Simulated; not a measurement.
The lowest singlet and triplet of H4Si2 (SMILES [SiH2]=[SiH2]); geometries from B3LYP-D3(BJ)/def2-TZVP, each state relaxed from the structure named, with no frequency check.
Singlet (charge 0, multiplicity 1):
```csv
atom,x (Å),y (Å),z (Å)
Si,-1.0632,-0.0337,0.1832
Si,1.0632,0.0337,-0.1832
H,-1.8786,1.1724,-0.0738
H,-1.8023,-1.2861,-0.0831
H,1.8786,-1.1724,0.0738
H,1.8023,1.2861,0.0831
```
Triplet (charge 0, multiplicity 3):
| atom | x (Å) | y (Å) | z (Å) |
|---|---|---|---|
| Si | -1.1413 | -0.2068 | -0.0705 |
| Si | 1.1423 | 0.2069 | -0.0507 |
| H | -1.9424 | 1.0251 | -0.2825 |
| H | -1.6884 | -0.9463 | 1.1007 |
| H | 1.9470 | -1.0244 | -0.2526 |
| H | 1.6696 | 0.9432 | 1.1317 |

A positive gap puts the triplet lower; no zero-point energy. R- takes a restricted singlet. The triplet is unrestricted in single-reference levels. Active spaces average the two states.

Cores are frozen in the correlated methods.

Run with an electronic-structure code (Gaussian basis) for Hartree–Fock, density functionals and correlated methods. Each number belongs to the level named beside it.

R-PBE/def2-TZVPP gives -21.71 kcal/mol for the gap E(singlet) − E(triplet), adiabatic.

Task: Predict the shift from PBE, with its sign, for: R-r2SCAN/def2-TZVPP, R-B3LYP/def2-TZVPP, R-wB97M-V/def2-TZVPP, R-B2PLYP/def2-TZVPP, R-MP2/cc-pV(T+d)Z, R-CCSD(T)/cc-pV(T+d)Z, SC-NEVPT2 on SA-CASSCF(2,2)/cc-pV(T+d)Z, FIC-MRCISD+Q on SA-CASSCF(2,2)/cc-pV(T+d)Z.

Result: R-r2SCAN/def2-TZVPP 4.43; R-B3LYP/def2-TZVPP 0.07; R-wB97M-V/def2-TZVPP -1.78; R-B2PLYP/def2-TZVPP -0.50; R-MP2/cc-pV(T+d)Z 0.02; R-CCSD(T)/cc-pV(T+d)Z -1.71; SC-NEVPT2 on SA-CASSCF(2,2)/cc-pV(T+d)Z -3.27; FIC-MRCISD+Q on SA-CASSCF(2,2)/cc-pV(T+d)Z -1.23 kcal/mol. 3 of 8 lie above PBE; the widest gap is to R-r2SCAN/def2-TZVPP.

Doubts at one or more of the structures used: a restricted determinant that unrestricted orbitals would lower (R-B2PLYP/def2-TZVPP, R-MP2/cc-pV(T+d)Z, R-CCSD(T)/cc-pV(T+d)Z).

The program is an electronic-structure code.
